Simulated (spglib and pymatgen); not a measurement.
# Er$_{6}$I$_{7}$: a form to analyse

```
CELL_PARAMETERS angstrom
     11.03965    -1.97536     0.00000
     11.03965     1.97536     0.00000
     -6.66973     0.00000    10.53837
ATOMIC_POSITIONS crystal
  Er 0.13230 0.13230 0.55318
  Er 0.86770 0.86770 0.44682
  Er 0.31229 0.31229 0.62406
  Er 0.68771 0.68771 0.37594
  Er 0.76336 0.76336 0.80592
  Er 0.23664 0.23664 0.19408
  I  0.61326 0.61326 0.06804
  I  0.38674 0.38674 0.93196
  I  0.16547 0.16547 0.83454
  I  0.83453 0.83453 0.16546
  I  0.05349 0.05349 0.27016
  I  0.94651 0.94651 0.72984
  I  0.50000 0.50000 0.50000
```

### Question
Give it as an XYZ file.

### Answer

```xyz
13
Lattice="11.0396 -1.9754 0.0000 11.0396 1.9754 0.0000 -6.6697 0.0000 10.5384" Properties=species:S:1:pos:R:3 pbc="T T T"
Er    -0.7685     0.0000     5.8296
Er    16.1780     0.0000     4.7088
Er     2.7328     0.0000     6.5766
Er    12.6767     0.0000     3.9618
Er    11.4792     0.0000     8.4931
Er     3.9304     0.0000     2.0453
I     13.0865     0.0000     0.7170
I      2.3230     0.0000     9.8213
I     -1.9127     0.0000     8.7947
I     17.3223     0.0000     1.7437
I     -0.6209     0.0000     2.8470
I     16.0304     0.0000     7.6913
I      7.7048     0.0000     5.2692
```

Structure: Materials Project mp-571258, relaxed with DFT. Worked out with spglib and pymatgen to 0.01 Å.
